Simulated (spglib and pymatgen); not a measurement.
Space group Pm-3m (No. 221); a = b = c = 4.817 Å, α = β = γ = 90.00°

| atom | site | symmetry | x | y | z |
|---|---|---|---|---|---|
| Pr | 1a | m-3m | 0.0000 | 0.0000 | 0.0000 |
| Tl | 3c | 4/mm.m | 0.0000 | 0.5000 | 0.5000 |

Problem. Do the factor-group analysis of the Γ-point phonons.

Solution. Point group m-3m, 4 atoms in the primitive cell, 12 modes. Γ = 3T1u + T2u. Acoustic: T1u. IR active: 2T1u. Raman active: none. Silent: T2u. (Labels as in phonopy's character tables, standard setting.)

Structure: Materials Project mp-2026, relaxed with DFT. Worked out with spglib and pymatgen to 0.01 Å.
